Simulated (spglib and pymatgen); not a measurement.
Space group Immm (No. 71); a = 2.7222 Å, b = 3.8048 Å, c = 8.3691 Å, α = 90.00°, β = 90.00°, γ = 90.00°

```
atom  site  symmetry       x       y       z
----  ----  --------  ------  ------  ------
V       2a       mmm  0.0000  0.0000  0.0000
Pt      4i       mm2  0.0000  0.0000  0.3393
```

Q: Compute the powder pattern for Ag Kα radiation (λ = 0.560885 Å).

A: Simulated powder pattern, Ag Kα, λ = 0.560885 Å (kinematic, ideal powder, no thermal factors, no anomalous dispersion; the 30 strongest lines at most, above 1 %, up to 2θ = 30°):

```csv
2θ (°),I/Imax (%),hkl
7.69,16,(002)
9.29,37,(011)
12.44,19,(101)
14.32,100,(013)
14.55,97,(110)
15.41,8.2,(004)
16.48,11,(112)
16.55,68,(103)
16.95,32,(020)
18.64,3.9,(022)
21.08,9.6,(121)
21.09,1.2,(015)
21.26,14,(114)
22.69,1.0,(105)
22.99,5.6,(024)
23.20,13,(006)
23.78,60,(123)+(200)
25.03,1.7,(202)
25.58,5.6,(211)
25.85,2.7,(031)
27.49,30,(116)
27.87,29,(213)
28.12,14,(033)
28.24,14,(130)
28.46,4.1,(204)+(125)
28.47,4.1,(017)
28.87,13,(026)
29.31,2.2,(132)
29.35,13,(220)
29.69,3.6,(107)
```

Structure: Materials Project mp-12108, relaxed with DFT. (spglib and pymatgen; tolerance 0.01 Å.)
